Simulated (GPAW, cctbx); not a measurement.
## HfSc3N4: what bonding does to one electron reflection, worked out

HfSc3N4, Pm-3m (no. 221), a = 4.5117 Å, b = 4.5117 Å, c = 4.5117 Å, α = 90.00°, β = 90.00°, γ = 90.00°.

| atom | mult. | x | y | z |
| --- | --- | --- | --- | --- |
| Hf1 | 1 | 0 | 0 | 0 |
| Sc1 | 3 | 0 | 1/2 | 1/2 |
| N1 | 3 | 1/2 | 0 | 0 |
| N2 | 1 | 1/2 | 1/2 | 1/2 |

The cell is our own: ordered rocksalt alloy in the eight-atom cube, 1 of 4 Sc sites given to Hf.

A DFT run (GPAW, PBE, 600 eV, 7×7×7 k-points, Fermi–Dirac width 0.1 eV) gives the static X-ray structure factor of 111 as 87.238 e for the conventional cell; superposed free atoms give 88.686 e. **Problem.** Find the Fourier component V of the crystal potential and the two-beam extinction distance at 300 kV in both cases.

## Step 1: Geometry

The cell volume is Ω = 91.84 Å³ and d(111) = 2.6048 Å, so g = 1/d = 0.3839 Å⁻¹.

## Step 2: The nuclei

Electrons feel nuclei as well as electrons, so the nuclear charges are summed with the same phases.

Phase sums Σ exp(2πi h·x), turned so that the total is real and positive: Hf +1.000, Sc +3.000, N -4.000. Then F_Z = 72 × (+1.000) + 21 × (+3.000) + 7 × (-4.000) = 107.00 e. The electron term has the same sign for this reflection.

## Step 3: Mott–Bethe

Poisson's equation, term by term, gives V = (e/4πε₀)(F_Z − F)/(πΩg²), with e/4πε₀ = 14.3996 V Å.

The prefactor is 14.3996 × 2.6048²/(π × 91.84) = 0.33862 V per electron. Free atoms: (107.00 − 88.686) × 0.33862 = 6.202 V. Crystal: (107.00 − 87.238) × 0.33862 = 6.692 V. F changes by -1.63 % and V by +7.9 %: the same 1.45 e is measured against F_Z − F = 18.3 e in place of F = 88.7 e.

## Step 4: Extinction distance

In the two-beam case ξ = 1/(λU) with U = 2γm₀eV/h², that is ξ = 150.41 V Å²/(γλV).

At 300 kV, λ = 0.01969 Å and γ = 1.5871. Free atoms: ξ = 776 Å. Crystal: ξ = 719 Å. The thickness fringes go as sin²(πt/ξ), so the two patterns slip by a quarter of a period when t|1/ξ₁ − 1/ξ₀| = 1/4, at t ≈ 245 nm. Thermal motion, absorption and many-beam coupling, left out here, change a real pattern.

## Step 5: Answer

V(111) is 6.69 V against 6.20 V, and ξ is 719 against 776 Å. Limits: static atoms, two beams.

Run times and hardware (HfSc3N4), on shared hosts:

| program | run | level | atoms | k-mesh | cutoff | hardware | wall time |
| --- | --- | --- | --- | --- | --- | --- | --- |
| GPAW | relaxation | PBE | 8 | 5×5×5 | 900 eV | 4 MPI ranks of AMD EPYC 9R14 (Zen 4) | 40 s |
| GPAW | SCF and density | PBE | 8 | 7×7×7 | 600 eV | 4 MPI ranks of AMD EPYC 9R14 (Zen 4) | 34 s |
| cctbx | structure factors | – | – | – | – | 1 thread of AMD EPYC 9R14 (Zen 4) | 0.25 s |

Each time is that of one step. Some steps read the files of earlier runs, which need not all be listed here.
